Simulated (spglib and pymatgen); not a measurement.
Simulated powder pattern, Co Kα, λ = 1.79026 Å (kinematic, ideal powder, no thermal factors, no anomalous dispersion; the 14 strongest lines at most, above 1 %, up to 2θ = 90°):

| 2θ (°) | I/Imax (%) |
|---|---|
| 24.52 | 5.0 |
| 32.41 | 32 |
| 33.27 | 100 |
| 38.36 | 48 |
| 49.03 | 3.7 |
| 54.80 | 27 |
| 55.94 | 27 |
| 57.81 | 4.3 |
| 65.12 | 12 |
| 66.15 | 25 |
| 66.66 | 13 |
| 69.86 | 11 |
| 82.15 | 7.2 |
| 89.70 | 4.1 |

Q: To which candidate does the pattern belong?
(A) Ho6WO12, R-3, hexagonal axes (No. 148), a = b = 10.0999 Å, c = 9.6220 Å, α = β = 90.00°, γ = 120.00°
(B) HoB4W, Pbam (No. 55), a = 6.0148 Å, b = 11.6189 Å, c = 3.6104 Å, α = β = γ = 90.00°
(C) In6WO12, R-3, hexagonal axes (No. 148), a = b = 9.5350 Å, c = 8.9694 Å, α = β = 90.00°, γ = 120.00°
(D) Y6WO12, R-3, hexagonal axes (No. 148), a = b = 9.7698 Å, c = 9.3214 Å, α = β = 90.00°, γ = 120.00°

A: A, Ho6WO12, R-3, hexagonal axes (No. 148), a = b = 10.0999 Å, c = 9.6220 Å, α = β = 90.00°, γ = 120.00°

Other candidates: Y6WO12, DFT-relaxed, Materials Project mp-19005; HoB4W, DFT-relaxed, Materials Project mp-976384; In6WO12, DFT-relaxed, Materials Project mp-20099.

Coordinates from mp-19065 of the Materials Project (computed, not measured). By spglib and pymatgen, symprec 0.01 Å.
